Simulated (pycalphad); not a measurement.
All values are pycalphad results on the COST 507 light-alloy database (1999) (1 atm), not direct measurements. No gas phase is included, though pure Mg and Zn would boil below 1450 K. The database dates from 1999; later assessments differ in places, in temperatures and in the compounds included. Diffusion is slow at the low end, where real alloys seldom reach equilibrium.

Molar enthalpy of Mg-26.67Cu-24.3Zn (wt.%) in equilibrium (SER reference):

```csv
T (K),H (kJ/mol),phases
1450,37.75,liquid
1400,36.17,liquid
1350,34.57,liquid
1300,32.95,liquid
1250,31.31,liquid
1200,29.66,liquid
1150,27.99,liquid
1100,26.31,liquid
1050,24.61,liquid
1000,22.89,liquid
950,21.16,liquid
900,19.41,liquid
850,17.69,liquid
825,16.83,liquid
800,15.71,liquid + LAVES_C15
750,13.23,liquid + LAVES_C15
700,4.03,hcp + LAVES_C15 + CUMG2
675,3.27,hcp + LAVES_C15 + CUMG2
650,2.52,hcp + LAVES_C15 + CUMG2
600,1.06,hcp + LAVES_C15 + CUMG2
550,-0.37,hcp + LAVES_C15 + CUMG2
500,-1.76,hcp + LAVES_C15 + CUMG2
450,-3.12,hcp + LAVES_C15 + CUMG2
400,-4.45,hcp + LAVES_C15 + CUMG2
350,-5.75,hcp + LAVES_C15 + CUMG2
```

Cooling from 825 K to 700 K, across the freezing range, releases 12.8 kJ/mol, or 360 J/g. The slope is 34 J/(mol K) in the liquid and 30 J/(mol K) just below the solidus, where it includes any heat of precipitation. Liquidus 814 K, solidus 714 K. Changes were sought between steps of 25 K, so a narrower field can be missed.

Database names, with the compositions (at.%) that they take in these runs: LAVES_C15: Zn 32-36 Mg 33 Cu 30-34; CUMG2: Mg 67 Cu 33.
